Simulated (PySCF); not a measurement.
Gas-phase reaction: 3 I2 + SiCl2 → SiI4 + 2 ICl

Energies from PySCF, thermal terms from the rigid-rotor harmonic-oscillator model, ideal gas at 1 bar. † marks an energy on the PBE0/def2-TZVP geometry and frequencies; other levels use their own. MP2 freezes the core. All species are closed-shell singlets. B3LYP is the form with VWN-RPA correlation. I: scalar-relativistic def2 core potential, no spin-orbit coupling. MP2 isn't extrapolated to the basis-set limit; its ΔH°(298 K) is -114.7 kJ in def2-SVP and -162.8 kJ in def2-TZVPP. The harmonic model lacks anharmonicity and excited electronic states, which grow with temperature; levels with a mode under 35 cm⁻¹ are left out. Soft modes under 120 cm⁻¹ make the harmonic entropy rough for SiI4.

| level | ΔE electronic, kJ | ΔH°(298 K), kJ | ΔS°(298 K), J/K | ΔG°(1600 K), kJ |
|---|---|---|---|---|
| B3LYP/def2-TZVP† | -69 | -64 | -153 | 165 |
| BLYP/def2-TZVP† | -49 | -45 | -153 | 184 |
| M06-2X/def2-TZVP† | -107 | -102 | -153 | 127 |
| MP2/def2-SVP† | -119 | -115 | -153 | 114 |
| PBE0/def2-TZVP | -118 | -114 | -153 | 115 |
| ωB97X-V/def2-TZVP† | -130 | -125 | -153 | 104 |
ΔH° is lowest at ωB97X-V/def2-TZVP† and highest at BLYP/def2-TZVP†. No reference value is set beside these.
